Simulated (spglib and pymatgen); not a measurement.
Li2In2GeSe6: monoclinic, a = 12.9768 Å, b = 7.6188 Å, c = 12.8857 Å, α = 90.00°, β = 109.72°, γ = 90.00°.

Q: Give the spacings of the planes (3 0 -1) and (302) and the angle between them.

A: d(3 0 -1) = 4.326 Å, d(302) = 2.951 Å, angle between normals 46.9°; both lie in the zone [0 -1 0].

Q: Give the spacings of the planes (1 3 -1) and (1 -1 3) and the angle between them.

A: d(1 3 -1) = 2.469 Å, d(1 -1 3) = 3.182 Å, angle between normals 118.5°; both lie in the zone [2 -1 -1].

Q: Compute d for (2 -1 1) and (0 2 -1) and their interplanar angle.

A: d(2 -1 1) = 4.085 Å, d(0 2 -1) = 3.634 Å, angle between normals 132.8°; both lie in the zone [-1 2 4].

The structure is the DFT-relaxed one (GGA, GGA+U or r2SCAN) of Materials Project entry mp-1191200. (spglib and pymatgen; tolerance 0.01 Å.)
